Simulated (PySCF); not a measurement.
Gas-phase reaction: HgBr₂ + 2 F ⇌ HgF₂ + Br₂

Method: PySCF energies plus ideal-gas RRHO corrections (1 bar). S°(298 K) at PBE0/def2-TZVP differs from the NASA 1993 table for HgBr₂ (-8 J/mol/K); whether the harmonic model or the table's entry is off was not settled. † marks an energy on the PBE0/def2-TZVP geometry and frequencies; other levels use their own. MP2 freezes the core. Open shells (unrestricted): F (multiplicity 2, electronic degeneracy 6); the rest are closed-shell singlets. Spin-orbit splitting is ignored; it lowers the true energy and changes the entropy of F. Hg: scalar-relativistic def2 core potential, no spin-orbit coupling. Br: all electrons, no relativistic terms. MP2 isn't extrapolated to the basis-set limit; its ΔH°(298 K) is -281.9 kJ in def2-SVP and -343.6 kJ in def2-TZVPP. The harmonic model lacks anharmonicity and excited electronic states, which grow with temperature; levels with a mode under 35 cm⁻¹ are left out. Soft modes under 120 cm⁻¹ make the harmonic entropy rough for HgBr₂.

| level | ΔE electronic, kJ | ΔH°(298 K), kJ | ΔS°(298 K), J/K | ΔG°(2000 K), kJ |
|---|---|---|---|---|
| BLYP/def2-TZVP† | -404 | -401 | -124 | -138 |
| HF/def2-TZVP† | -37 | -35 | -124 | 229 |
| MP2/def2-TZVPP† | -346 | -344 | -124 | -80 |
| PBE/def2-SVP | -412 | -410 | -124 | -147 |
| PBE/def2-TZVP† | -408 | -406 | -124 | -142 |
| r2SCAN/def2-TZVP† | -350 | -348 | -124 | -84 |
ΔH° is lowest at PBE/def2-SVP and highest at HF/def2-TZVP†. No reference value is set beside these.
